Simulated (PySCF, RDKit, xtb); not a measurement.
Positional isomers: benzothiophene cyano+silyl. Gas-phase values, no solvent. Strings in code marks are SMILES.

Quantity: electronic energy of isomers of C9H7NSSi relative to `N#Cc1c([SiH3])sc2ccccc12`, in kJ/mol. Force-field values (RDKit) are differences of steric energies, which aren't made for comparing isomers with other bonds.

Level 1: B3LYP/LANL2DZ // PBE-D3(BJ)/def2-SVP (PySCF)
Level 2: PBE/6-31G* // PBE-D3(BJ)/def2-SVP (PySCF)
Level 3: GFN2-xTB (xtb)
Level 4: UFF, relaxed from the DFT geometry (RDKit)

```json
[
 {"species": "`N#Cc1cc([SiH3])cc2ccsc12`", "level 2": "16.36", "level 3": "14.20", "level 4": "-4.65"},
 {"species": "`N#Cc1cc2c([SiH3])cccc2s1`", "level 2": "16.34", "level 3": "10.68", "level 4": "0.02"},
 {"species": "`N#Cc1cc([SiH3])c2sccc2c1`", "level 2": "11.66", "level 3": "6.23", "level 4": "-3.10"},
 {"species": "`N#Cc1cc2cc([SiH3])ccc2s1`", "level 2": "17.15", "level 3": "14.91", "level 4": "-5.27"},
 {"species": "`N#Cc1ccc([SiH3])c2ccsc12`", "level 2": "15.49", "level 3": "10.71", "level 4": "1.15"}
]
```

Problem. What does level 1 give for each, and how far do the other levels lie from it on average?

Solution. 
- `N#Cc1cc([SiH3])cc2ccsc12`: 15.56
- `N#Cc1cc2c([SiH3])cccc2s1`: 14.86
- `N#Cc1cc([SiH3])c2sccc2c1`: 9.03
- `N#Cc1cc2cc([SiH3])ccc2s1`: 14.93
- `N#Cc1ccc([SiH3])c2ccsc12`: 14.86
Mean absolute difference from level 1, which has limits of its own, over these rows (drawn at random from the members that have all these levels): level 2 1.55 kJ/mol, level 3 2.50 kJ/mol, level 4 16.22 kJ/mol.
